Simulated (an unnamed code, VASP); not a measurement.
**SnTe2 in two plane-wave programs**

Wanted: the spread between two codes on one cell, functional and k mesh. The cell is taken from a series of runs on this material, whose earlier steps may have relaxed, scaled, displaced or heated it; both programs get it as it stands.

Main program and level: unnamed code; plane waves, with VASP 6.6.1 beside it; PBE.

### Step 1. The structure

The cell holds 3 atoms: 1 Sn and 2 Te. Its edges and angles: a = 3.726 Å, b = 3.726 Å, c = 32.411 Å, α = 90.0°, β = 90.0°, γ = 120.0°. Vacuum lies along c.

### Step 2. VASP: zone-centre phonons, PBE, pair 1

Second derivatives magnify differences that forces hide, and they need a tight electronic threshold.

Lines of VASP's logs that name or quote its potential files are left out.

Input file INCAR:

```
SYSTEM = SnTe2
PREC = Accurate
ENCUT = 500
EDIFF = 1E-08
NELM = 120
ISMEAR = 1
SIGMA = 0.2
LREAL = .FALSE.
ALGO = Normal
GGA = PE
NBANDS = 19
LORBIT = 11
LWAVE = .FALSE.
LCHARG = .FALSE.
ISIF = 2
IBRION = 8
LASPH = .TRUE.
GGA_COMPAT = .FALSE.
NELMDL = -8
KPAR = 2
```

Input file POSCAR:

```
SnTe2
1.0
    3.7261387978      0.0000000000      0.0000000000
   -1.8630693989      3.2269308569      0.0000000000
    0.0000000000      0.0000000000     32.4109654800
Sn Te
1 2
Direct
    0.3333333333      0.6666666667      0.3085375537
    0.6666666666      0.3333333334      0.3757860952
    0.6666666666      0.3333333334      0.2412890122
```

Input file KPOINTS:

```
Automatic mesh
0
Gamma
12 12 1
0 0 0
```

Potentials, in the order of the species: Sn_d and Te (PBE family, release 64).

Started as:

```console
> mpirun -np 2 vasp_std
```

Numbers of over 12 decimals in the logs are rounded to 6 here.

What it wrote:

```text
[banner, memory and clock lines left out]
running    2 mpi-ranks, on    1 nodes
 distrk:  each k-point on    1 cores,    2 groups
 distr:  one band on    1 cores,    1 groups

 POSCAR found type information on POSCAR SnTe
 POSCAR found :  2 types and       3 ions
 LDA part: xc-table for (Slater+PW92), standard interpolation
 POSCAR, INCAR and KPOINTS ok, starting setup
 FFT: planning ... GRIDC
 FFT: planning ... GRID_SOFT
 FFT: planning ... GRID
 WAVECAR not read
 entering main loop
       N       E                     dE             d eps       ncg     rms          rms(c)
DAV:   1     0.159850047700E+03    0.15985E+03   -0.10054E+04   866   0.981E+02
DAV:   2     0.491931555184E+01   -0.15493E+03   -0.15102E+03   984   0.209E+02
DAV:   3    -0.930636102828E+01   -0.14226E+02   -0.14154E+02   895   0.761E+01
DAV:   4    -0.982425667102E+01   -0.51790E+00   -0.51667E+00  1055   0.162E+01
DAV:   5    -0.983369463485E+01   -0.94380E-02   -0.94369E-02  1062   0.211E+00
DAV:   6    -0.983397636658E+01   -0.28173E-03   -0.28172E-03  1068   0.276E-01
DAV:   7    -0.983398680792E+01   -0.10441E-04   -0.10441E-04  1084   0.500E-02
DAV:   8    -0.983398733896E+01   -0.53103E-06   -0.53122E-06  1084   0.886E-03    0.685E+00
DAV:   9    -0.979556802518E+01    0.38419E-01   -0.46202E-02   980   0.221E+00    0.404E+00
DAV:  10    -0.978127676362E+01    0.14291E-01   -0.59745E-02   913   0.182E+00    0.203E-01
DAV:  11    -0.978101642649E+01    0.26034E-03   -0.72236E-03   852   0.724E-01    0.243E-01
DAV:  12    -0.978084562441E+01    0.17080E-03   -0.35168E-04  1061   0.127E-01    0.111E-01
DAV:  13    -0.978067716142E+01    0.16846E-03   -0.11533E-04   947   0.722E-02    0.496E-02
DAV:  14    -0.978062716509E+01    0.49996E-04   -0.74156E-05   908   0.326E-02    0.133E-02
[...]
DAV:  22    -0.978094719972E+01   -0.21681E-06   -0.30951E-09   812   0.323E-04    0.690E-04
DAV:  23    -0.978094875918E+01   -0.15595E-05   -0.26263E-08   638   0.438E-04    0.689E-04
DAV:  24    -0.978094894306E+01   -0.18387E-06   -0.82748E-10   725   0.187E-04    0.261E-04
DAV:  25    -0.978094937788E+01   -0.43482E-06   -0.23901E-09   674   0.153E-04    0.794E-05
DAV:  26    -0.978094947423E+01   -0.96350E-07    0.89167E-10   660   0.663E-05    0.690E-05
DAV:  27    -0.978094953520E+01   -0.60967E-07    0.11571E-09   599   0.405E-05    0.187E-05
DAV:  28    -0.978094956739E+01   -0.32193E-07    0.11306E-09   595   0.369E-05    0.268E-05
DAV:  29    -0.978094957152E+01   -0.41255E-08    0.12507E-09   559   0.170E-05
   1 F= -.97809496E+01 E0= -.97811766E+01  d E =0.681012E-03
 Linear response reoptimize wavefunctions to high precision
DAV:   1    -0.978094957496E+01   -0.34438E-08    0.12708E-09   594   0.118E-05
DAV:   2    -0.978094957503E+01   -0.72760E-10    0.12815E-09   548   0.532E-06
DAV:   3    -0.978094957499E+01    0.43656E-10    0.12827E-09   509   0.335E-06
 Linear response DOF=           4
 Linear response progress:
  Degree of freedom:   1/  4
       N       E                     dE             d eps       ncg     rms          rms(c)
RMM:   1    -0.208609528467E+00   -0.20861E+00    0.53218E-01  3309   0.119E+01
RMM:   2    -0.213468628292E+00   -0.48591E-02   -0.13307E-02  5002   0.863E-01    0.513E-02
RMM:   3    -0.213443540940E+00    0.25087E-04   -0.11610E-03  5376   0.228E-01    0.242E-02
RMM:   4    -0.213282851386E+00    0.16069E-03   -0.94440E-05  5691   0.698E-02    0.130E-02
RMM:   5    -0.213191938703E+00    0.90913E-04   -0.12153E-05  5489   0.248E-02    0.285E-03
RMM:   6    -0.213180299104E+00    0.11640E-04   -0.16454E-06  6032   0.957E-03    0.119E-03
RMM:   7    -0.213185387332E+00   -0.50882E-05   -0.13548E-07  6118   0.357E-03    0.157E-04
RMM:   8    -0.213184302752E+00    0.10846E-05    0.63299E-08  6126   0.148E-03    0.121E-04
RMM:   9    -0.213183937112E+00    0.36564E-06    0.11391E-07  5940   0.692E-04    0.594E-05
RMM:  10    -0.213183920048E+00    0.17063E-07    0.50960E-08  6238   0.310E-04    0.161E-05
RMM:  11    -0.213183930431E+00   -0.10383E-07    0.43993E-08  6247   0.149E-04    0.123E-05
RMM:  12    -0.213183928878E+00    0.15530E-08    0.25094E-08  6101   0.781E-05    0.922E-06
 first order change of Fermi-energy   0.24811E-04
 force on displaced ion       1 direction 1 :  -2.287   0.000   0.000
 Linear response progress:
  Degree of freedom:   2/  4
       N       E                     dE             d eps       ncg     rms          rms(c)
RMM:   1    -0.241791831110E+00   -0.24179E+00    0.32633E-01   881   0.102E+01
RMM:   2    -0.246609348917E+00   -0.48175E-02   -0.13647E-02  1284   0.855E-01    0.123E-01
RMM:   3    -0.246582902918E+00    0.26446E-04   -0.12103E-03  1354   0.237E-01    0.652E-02
RMM:   4    -0.246363524026E+00    0.21938E-03   -0.14493E-04  1440   0.808E-02    0.177E-02
RMM:   5    -0.246350570734E+00    0.12953E-04   -0.20886E-05  1394   0.311E-02    0.141E-02
RMM:   6    -0.246339338193E+00    0.11233E-04   -0.10821E-06  1451   0.127E-02    0.550E-03
RMM:   7    -0.246353172051E+00   -0.13834E-04    0.26988E-06  1369   0.618E-03    0.130E-03
RMM:   8    -0.246350351119E+00    0.28209E-05    0.73523E-07  1509   0.254E-03    0.856E-04
RMM:   9    -0.246348242671E+00    0.21084E-05    0.27445E-07  1380   0.138E-03    0.154E-04
RMM:  10    -0.246348141014E+00    0.10166E-06    0.38342E-07  1462   0.666E-04    0.246E-04
RMM:  11    -0.246348806470E+00   -0.66546E-06    0.22394E-07  1357   0.626E-04    0.956E-05
RMM:  12    -0.246348365518E+00    0.44095E-06    0.82758E-08  1466   0.266E-04    0.485E-05
RMM:  13    -0.246348010968E+00    0.35455E-06   -0.79176E-09  1414   0.217E-04    0.423E-05
RMM:  14    -0.246348177255E+00   -0.16629E-06    0.74861E-08  1455   0.137E-04    0.314E-05
RMM:  15    -0.246348150448E+00    0.26808E-07    0.46022E-09  1465   0.120E-04    0.160E-05
RMM:  16    -0.246348146437E+00    0.40104E-08   -0.39192E-08  1485   0.545E-05    0.116E-05
 first order change of Fermi-energy  -0.67216E-03
 force on displaced ion       1 direction 3 :  -0.000   0.000  -3.991
 Linear response progress:
  Degree of freedom:   3/  4
       N       E                     dE             d eps       ncg     rms          rms(c)
RMM:   1    -0.394933089503E-01   -0.39493E-01    0.32286E-02  6329   0.821E-01
RMM:   2    -0.391553221661E-01    0.33799E-03   -0.19256E-03  5045   0.228E-01    0.325E-02
RMM:   3    -0.391587808436E-01   -0.34587E-05   -0.14371E-04  5748   0.648E-02    0.215E-02
RMM:   4    -0.391429976066E-01    0.15783E-04   -0.10308E-05  5552   0.176E-02    0.980E-03
RMM:   5    -0.391308906421E-01    0.12107E-04   -0.16246E-06  5572   0.883E-03    0.148E-03
RMM:   6    -0.391264794259E-01    0.44112E-05   -0.16711E-07  6091   0.240E-03    0.678E-04
RMM:   7    -0.391256734934E-01    0.80593E-06   -0.13077E-07  5866   0.704E-04    0.370E-04
RMM:   8    -0.391247646921E-01    0.90880E-06   -0.64739E-08  5645   0.312E-04    0.961E-05
RMM:   9    -0.391247198281E-01    0.44864E-07   -0.40716E-08  6260   0.109E-04    0.324E-05
RMM:  10    -0.391247602650E-01   -0.40437E-07    0.30772E-08  6079   0.377E-05    0.507E-06
RMM:  11    -0.391247537943E-01    0.64707E-08    0.28935E-08  6195   0.137E-05    0.240E-06
 first order change of Fermi-energy   0.23229E-04
 force on displaced ion       2 direction 1 :  -1.318  -0.002  -0.001
 Linear response progress:
  Degree of freedom:   4/  4
       N       E                     dE             d eps       ncg     rms          rms(c)
RMM:   1    -0.803021406505E-01   -0.80302E-01    0.63655E-02  1565   0.101E+00
RMM:   2    -0.799866472205E-01    0.31549E-03   -0.31599E-03  1367   0.262E-01    0.844E-02
RMM:   3    -0.800078852298E-01   -0.21238E-04   -0.18927E-04  1464   0.756E-02    0.517E-02
RMM:   4    -0.800785142259E-01   -0.70629E-04   -0.64099E-05  1344   0.371E-02    0.357E-02
RMM:   5    -0.800086984038E-01    0.69816E-04   -0.16109E-05  1346   0.190E-02    0.103E-02
RMM:   6    -0.800064074114E-01    0.22910E-05   -0.90499E-07  1468   0.641E-03    0.654E-03
RMM:   7    -0.800030201217E-01    0.33873E-05   -0.15002E-07  1413   0.300E-03    0.721E-04
RMM:   8    -0.800039254022E-01   -0.90528E-06   -0.16098E-08  1432   0.999E-04    0.412E-04
RMM:   9    -0.800040471991E-01   -0.12180E-06    0.21798E-08  1450   0.400E-04    0.149E-04
RMM:  10    -0.800041460998E-01   -0.98901E-07    0.10632E-07  1438   0.169E-04    0.792E-05
RMM:  11    -0.800042949190E-01   -0.14882E-06   -0.11639E-07  1347   0.184E-04    0.428E-05
RMM:  12    -0.800044373589E-01   -0.14244E-06    0.15737E-07  1436   0.105E-04    0.279E-05
RMM:  13    -0.800045874674E-01   -0.15011E-06   -0.15351E-08  1399   0.987E-05    0.110E-05
RMM:  14    -0.800046314711E-01   -0.44004E-07   -0.52617E-08  1471   0.449E-05    0.661E-06
RMM:  15    -0.800046607477E-01   -0.29277E-07    0.32537E-09  1489   0.296E-05    0.526E-06
RMM:  16    -0.800046764159E-01   -0.15668E-07   -0.25360E-09  1455   0.230E-05    0.192E-06
RMM:  17    -0.800046778761E-01   -0.14603E-08   -0.17956E-08  1463   0.104E-05    0.154E-06
 first order change of Fermi-energy   0.20883E+00
 force on displaced ion       2 direction 3 :   0.000   0.000  -3.378
 Linear response finished
```

Parts of OUTCAR (step 2):

```text
ion  position               nearest neighbor table
   1  0.333  0.667  0.309-   2 3.06   3 3.06   2 3.06   3 3.06   2 3.06   3 3.06
   2  0.667  0.333  0.376-   1 3.06   1 3.06   1 3.06
   3  0.667  0.333  0.241-   1 3.06   1 3.06   1 3.06

  LATTYP: Found a hexagonal cell.
 ALAT       =     3.7261387978
 C/A-ratio  =     8.6982711162

 Subroutine GETGRP returns: Found 12 space group operations
 (whereof  6 operations were pure point group operations)

The static configuration has the point symmetry C_3v.
 The point group associated with its full space group is D_3h.

 Found     19 irreducible k-points:

   k-points           NKPTS =     19   k-points in BZ     NKDIM =     19   number of bands    NBANDS=     19

   dimension x,y,z NGX =    28 NGY =   28 NGZ =  240
   dimension x,y,z NGXF=    56 NGYF=   56 NGZF=  480

   ENCUT  =  500.0 eV  36.75 Ry    6.06 a.u.   6.79  6.79 59.09*2*pi/ulx,y,z

   NELECT =      26.0000    total number of electrons

 k-points in reciprocal lattice and weights: Automatic mesh
   0.00000000  0.00000000  0.00000000       0.007
   0.08333333  0.00000000  0.00000000       0.042
   0.16666667  0.00000000  0.00000000       0.042
   0.25000000  0.00000000  0.00000000       0.042
   0.33333333  0.00000000  0.00000000       0.042
   0.41666667  0.00000000  0.00000000       0.042
   0.50000000  0.00000000  0.00000000       0.021
   0.08333333  0.08333333  0.00000000       0.042
   0.16666667  0.08333333  0.00000000       0.083
[...]
0.33333333  0.25000000  0.00000000       0.083
   0.33333333  0.33333333  0.00000000       0.014

 average (electrostatic) potential at core
       1-109.1607       2 -96.5454       3 -96.5454

  Total        0.9184094      0.9184094      0.0090667     -0.0000000      0.0000000      0.0000000
  in kB        3.7757764      3.7757764      0.0372750     -0.0000000      0.0000000      0.0000000
  external PRESSURE =       2.5296093 kB  Pullay stress =       0.0000000 kB

  energy-cutoff  :      500.00
  volume of cell :      389.71
      direct lattice vectors                 reciprocal lattice vectors
     3.726138798  0.000000000  0.000000000     0.268374329  0.154945991  0.000000000
    -1.863069399  3.226930857  0.000000000     0.000000000  0.309891982  0.000000000
     0.000000000  0.000000000 32.410965480     0.000000000  0.000000000  0.030853755

 POSITION                                       TOTAL-FORCE (eV/Angst)
 -----------------------------------------------------------------------------------
     -0.00000      2.15129     10.00000         0.000000     -0.000000     -0.000000
      1.86307      1.07564     12.17959        -0.000000      0.000000      0.005281
      1.86307      1.07564      7.82041        -0.000000      0.000000     -0.005281
 -----------------------------------------------------------------------------------
    total drift:                                0.000000     -0.000000      0.000053

 Eigenvectors and eigenvalues of the dynamical matrix
 ----------------------------------------------------

   1 f  =    3.464139 THz    21.765825 2PiTHz  115.551226 cm-1    14.326520 meV
             X         Y         Z           dx          dy          dz
     -0.000000  2.151287 10.000000    -0.000000    0.000000   -0.827498
      1.863069  1.075644 12.179590     0.000000   -0.000000    0.397018
      1.863069  1.075644  7.820410     0.000000   -0.000000    0.397018

   2 f  =    3.026229 THz    19.014355 2PiTHz  100.944122 cm-1    12.515470 meV
             X         Y         Z           dx          dy          dz
     -0.000000  2.151287 10.000000    -0.000000   -0.000000    0.000000
      1.863069  1.075644 12.179590     0.000000    0.000000    0.707107
      1.863069  1.075644  7.820410     0.000000    0.000000   -0.707107

   3 f  =    2.624758 THz    16.491841 2PiTHz   87.552505 cm-1    10.855122 meV
             X         Y         Z           dx          dy          dz
     -0.000000  2.151287 10.000000    -0.826763    0.000016    0.000000
      1.863069  1.075644 12.179590     0.397783   -0.000008   -0.000000
      1.863069  1.075644  7.820410     0.397783   -0.000008    0.000000

   4 f  =    2.624758 THz    16.491841 2PiTHz   87.552505 cm-1    10.855122 meV
             X         Y         Z           dx          dy          dz
     -0.000000  2.151287 10.000000     0.000016    0.826763   -0.000000
      1.863069  1.075644 12.179590    -0.000008   -0.397783   -0.000000
      1.863069  1.075644  7.820410    -0.000008   -0.397783   -0.000000

   5 f  =    1.693894 THz    10.643053 2PiTHz   56.502237 cm-1     7.005381 meV
             X         Y         Z           dx          dy          dz
     -0.000000  2.151287 10.000000    -0.000000    0.000000   -0.000000
      1.863069  1.075644 12.179590     0.707107   -0.000011   -0.000000
      1.863069  1.075644  7.820410    -0.707107    0.000011   -0.000000

   6 f  =    1.693894 THz    10.643053 2PiTHz   56.502237 cm-1     7.005381 meV
             X         Y         Z           dx          dy          dz
     -0.000000  2.151287 10.000000     0.000000    0.000000    0.000000
      1.863069  1.075644 12.179590    -0.000011   -0.707107    0.000000
      1.863069  1.075644  7.820410     0.000011    0.707107    0.000000

   7 f/i=    0.002878 THz     0.018084 2PiTHz    0.096006 cm-1     0.011903 meV
             X         Y         Z           dx          dy          dz
     -0.000000  2.151287 10.000000     0.119205    0.549775    0.000000
      1.863069  1.075644 12.179590     0.123879    0.571334    0.000000
      1.863069  1.075644  7.820410     0.123879    0.571334    0.000000

   8 f/i=    0.002878 THz     0.018084 2PiTHz    0.096006 cm-1     0.011903 meV
             X         Y         Z           dx          dy          dz
     -0.000000  2.151287 10.000000     0.549775   -0.119205    0.000000
      1.863069  1.075644 12.179590     0.571334   -0.123879    0.000000
      1.863069  1.075644  7.820410     0.571334   -0.123879    0.000000

   9 f/i=    0.008329 THz     0.052334 2PiTHz    0.277832 cm-1     0.034447 meV
             X         Y         Z           dx          dy          dz
     -0.000000  2.151287 10.000000    -0.000000   -0.000000    0.561468
      1.863069  1.075644 12.179590    -0.000000   -0.000000    0.585130
      1.863069  1.075644  7.820410    -0.000000   -0.000000    0.585130

 ELASTIC MODULI CONTR FROM IONIC RELAXATION (kBar)
 Direction    XX          YY          ZZ          XY          YZ          ZX
 --------------------------------------------------------------------------------
 XX         -38.1661    -12.7957    -68.9603     -0.0000     -0.0000      0.0000
 YY         -12.7957    -38.1661    -68.9603      0.0000      0.0000     -0.0000
 ZZ         -68.9603    -68.9603   -186.6309      0.0000      0.0000      0.0000
 XY          -0.0000      0.0000      0.0000    -12.6852      0.0000      0.0000
 YZ          -0.0000      0.0000      0.0000      0.0000    -15.3798     -0.0000
 ZX           0.0000     -0.0000      0.0000      0.0000     -0.0000    -93.5307
 --------------------------------------------------------------------------------
```

[end of part 1 of 2]

[Lines on the potential files, build, host, timing and source positions are cut from VASP's logs without a mark.]

[Logs are printed without paths, hosts, clocks, repeated set-up lines and the standing remarks that a program may print on its own settings, such as how far it seeks lower states.]

[Hosts, paths, dates, database ids (printed as entryN), source tags and the programs' standing remarks are cut or masked in the printed files.]

[VASP runs that did not converge can be left out without a line of their own.]
